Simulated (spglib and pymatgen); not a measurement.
**Na₂MnCl₄: one structure**

Space group Pbam (No. 55); a = 6.8763 Å, b = 11.8906 Å, c = 3.8273 Å, α = β = γ = 90.00°

| atom | site | symmetry | x | y | z |
|---|---|---|---|---|---|
| Na | 4h | ..m | 0.4159 | 0.1810 | 0.5000 |
| Mn | 2a | ..2/m | 0.0000 | 0.0000 | 0.0000 |
| Cl | 4h | ..m | 0.2597 | 0.4553 | 0.5000 |
| Cl | 4g | ..m | 0.1233 | 0.1970 | 0.0000 |

Task: Treat the ions as point charges Na +1, Mn +2, Cl -1: what are the Madelung potentials and the lattice sum per formula unit?

Result: Ewald energy -44.77 eV per Na2MnCl4 (-4319 kJ/mol). Potentials: Na (4h) -9.37 V, Mn (2a) -16.45 V, Cl (4h) 9.61 V, Cl (4g) 9.34 V (zero of potential: the cell average). This is the point-charge term alone, without repulsion, polarisation or covalency.

Structure: Materials Project mp-27280, relaxed with DFT. Worked out with spglib and pymatgen to 0.01 Å.
